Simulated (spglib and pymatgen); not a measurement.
Simulated powder pattern, Fe Kα, λ = 1.93735 Å (kinematic, ideal powder, no thermal factors, no anomalous dispersion; the 14 strongest lines at most, above 1 %, up to 2θ = 90°):

```tsv
2θ (°)	I/Imax (%)
24.53	100
28.40	53
40.60	42
48.01	52
50.29	15
58.77	7.2
64.65	22
66.54	20
73.88	15
79.20	17
87.88	5.1
```

Question: Which structure gives this pattern?
A) Cs, Im-3m (No. 229), a = b = c = 6.2569 Å, α = β = γ = 90.00°
B) Cs, P6₃/mmc (No. 194), a = b = 5.5663 Å, c = 9.2585 Å, α = β = 90.00°, γ = 120.00°
C) Cs, Fm-3m (No. 225), a = b = c = 7.8967 Å, α = β = γ = 90.00°
D) Cs, C2/m (No. 12), a = 6.0380 Å, b = 8.6763 Å, c = 5.1101 Å, α = γ = 90.00°, β = 120.26°

Answer: C, Cs, Fm-3m (No. 225), a = b = c = 7.8967 Å, α = β = γ = 90.00°

Other candidates: Cs, DFT-relaxed, Materials Project mp-1; Cs, DFT-relaxed, Materials Project mp-1096915; Cs, DFT-relaxed, Materials Project mp-11832.

The structure is the DFT-relaxed one (GGA, GGA+U or r2SCAN) of Materials Project entry mp-1055940. Worked out with spglib and pymatgen to 0.01 Å.
